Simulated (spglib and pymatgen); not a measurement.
Space group C2/m (No. 12); a = 21.350 Å, b = 3.510 Å, c = 16.523 Å, α = 90.00°, β = 99.80°, γ = 90.00°

```csv
atom,site,symmetry,x,y,z
K,4i,m,0.1954,0.0000,0.0936
K,2d,2/m,0.0000,0.5000,0.5000
Cr,4i,m,0.1523,0.0000,0.7225
Cr,4i,m,0.2948,0.0000,0.4305
Cr,4i,m,0.4086,0.0000,0.1295
Cr,4i,m,0.0307,0.5000,0.2538
Cr,4i,m,0.1660,0.0000,0.3203
Cr,2a,2/m,0.0000,0.0000,0.0000
S,4i,m,0.1352,0.5000,0.2270
S,4i,m,0.0787,0.5000,0.0099
S,4i,m,0.3322,0.5000,0.1254
S,4i,m,0.2727,0.0000,0.2841
S,4i,m,0.2926,0.0000,0.5758
S,4i,m,0.4224,0.0000,0.2772
S,4i,m,0.0613,0.0000,0.3493
S,4i,m,0.1325,0.0000,0.5738
S,4i,m,0.0050,0.0000,0.8533
```

### Question
List the strongest reflections for Ag Kα radiation (λ = 0.560885 Å).

### Answer
Simulated powder pattern, Ag Kα, λ = 0.560885 Å (kinematic, ideal powder, no thermal factors, no anomalous dispersion; the 30 strongest lines at most, above 1 %, up to 2θ = 30°):

```
2θ (°)  d (Å)  I/Imax (%)                hkl
------  -----  ----------  -----------------
3.34    9.613          28           (-2 0 1)
3.91    8.221          88              (201)
3.95    8.141          39              (002)
4.56    7.045         9.4           (-2 0 2)
7.82    4.110          23              (402)
7.97    4.034          23           (-2 0 4)
9.17    3.506          11              (600)
10.70   3.007          19  (-3 1 2)+(-4 0 5)
10.89   2.956          13           (-1 1 3)
11.74   2.743          44           (-2 0 6)
11.89   2.707         100           (-5 1 1)
12.32   2.613          18              (511)
12.38   2.601          35              (114)
13.85   2.326          22              (007)
14.11   2.283          33              (710)
14.79   2.178          55              (315)
15.16   2.127          20          (-10 0 2)
15.30   2.107          10              (116)
16.58   1.946          10              (910)
16.64   1.938          26              (208)
16.97   1.900          34              (911)
17.77   1.816          11              (516)
18.39   1.755          44              (020)
18.49   1.746          64     (-7 1 7)+(806)
18.80   1.717         9.2           (-5 1 8)
20.52   1.575         9.1              (915)
21.08   1.533          11              (717)
21.87   1.478          13           (-2 2 6)
23.92   1.353         9.5          (-10 2 2)
24.90   1.301          14              (228)
```

Structure: Materials Project mp-654008, relaxed with DFT. Worked out with spglib and pymatgen to 0.01 Å.
